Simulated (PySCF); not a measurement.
Gas-phase reaction: SnF₄ + 2 H₂ → SnH₂F₂ + 2 HF

Energies from PySCF (xtb for GFN2), thermal terms from the rigid-rotor harmonic-oscillator model, ideal gas at 1 bar. † marks an energy on the PBE0/def2-TZVP geometry and frequencies; other levels use their own. MP2 and CCSD(T) freeze the core. All species are closed-shell singlets. Sn: scalar-relativistic def2 core potential, no spin-orbit coupling. SnH₂F₂: computed as isolated molecules; such fragments, hydroxides, amides, oligomers or adducts are transient or little studied in the gas. MP2 isn't extrapolated to the basis-set limit; its ΔH°(298 K) is 60.3 kJ in def2-SVP and 45.4 kJ in def2-TZVPP. CCSD(T) isn't extrapolated to the basis-set limit; its ΔH°(298 K) is 42.5 kJ in def2-SVP and 39.1 kJ in def2-TZVPP. The harmonic model lacks anharmonicity and excited electronic states, which grow with temperature; levels with a mode under 35 cm⁻¹ are left out.

```
level                ΔE electronic, kJ  ΔH°(298 K), kJ  ΔS°(298 K), J/K  ΔG°(800 K), kJ
-------------------  -----------------  --------------  ---------------  --------------
BLYP/def2-TZVP†                     57              74               54              36
CCSD(T)/def2-SVP†                   26              43               54               4
CCSD(T)/def2-TZVPP†                 22              39               54               1
GFN2-xTB                            -6              10               28              -8
MP2/def2-TZVPP†                     29              45               54               7
PBE/def2-TZVP†                      44              61               54              22
LDA/def2-TZVP†                      18              34               54              -4
ωB97X-V/def2-TZVP†                  48              65               54              27
```
ΔH° is lowest at GFN2-xTB and highest at BLYP/def2-TZVP†. No reference value is set beside these.
